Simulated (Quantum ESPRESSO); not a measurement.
**K₂LiAsF₆ (Fm-3m) under strain**

```yaml
crystal:
  lattice:
    - [0.00000, 4.17240, 4.17240]
    - [4.17240, 0.00000, 4.17240]
    - [4.17240, 4.17240, 0.00000]
  atoms:
    - { symbol: K, position: [0.75000, 0.75000, 0.75000] }
    - { symbol: K, position: [0.25000, 0.25000, 0.25000] }
    - { symbol: Li, position: [0.50000, 0.50000, 0.50000] }
    - { symbol: As, position: [0.00000, 0.00000, 0.00000] }
    - { symbol: F, position: [0.75157, 0.24843, 0.24843] }
    - { symbol: F, position: [0.24843, 0.75157, 0.75157] }
    - { symbol: F, position: [0.24843, 0.75157, 0.24843] }
    - { symbol: F, position: [0.75157, 0.24843, 0.75157] }
    - { symbol: F, position: [0.24843, 0.24843, 0.75157] }
    - { symbol: F, position: [0.75157, 0.75157, 0.24843] }
```
The cell was made here from a computed Materials Project entry: atoms relaxed in the unchanged cell (PBE without dispersion, pw.x of a modified build of Quantum ESPRESSO, symmetry kept). The parent is K2LiAsF6 in Fm-3m; whether this form has been observed was not checked. Stability against distortions was not tested.

The last row's change in full: strained by +2 % along the cube axis and by -1 % across it, atoms relaxed (PBE, pw.x of Quantum ESPRESSO); the other rows go along the same path.

Method: field gradients by the PAW reconstruction of the field gradient on a scalar-relativistic PBE ground state (Quantum ESPRESSO, JTH datasets), 22.5 Ha, k-mesh 5×5×5 through Γ. Values are those of the named site's first atom. Cores are frozen. Against all-electron runs on small test molecules, this scheme's |Vzz| missed by +10 % on K, +6 % on Li, −8 % on As, −6 to +4 % (−29 % in KF) on F. Static lattice: thermal averaging is not included.

Unchanged cell: Vzz Li (a.u.) = 0.000, Vzz As (a.u.) = 0.000, Vzz F2 (a.u.) = 0.832.

**Question.** How do these values move along the path (axial strain (%): -2, +2)?

**Answer.** 
```tsv
axial strain (%)	Vzz Li (a.u.)	Vzz As (a.u.)	Vzz F2 (a.u.)
-2	-0.007	-0.007	0.836
0	0.000	0.000	0.832
+2	0.007	0.010	0.825
```

As single numbers, gradients under 0.02 a.u. lie near what cutoff and mesh leave (some 0.003 a.u. in our sweeps); these rows share cutoff and mesh counts, so their differences are steadier.
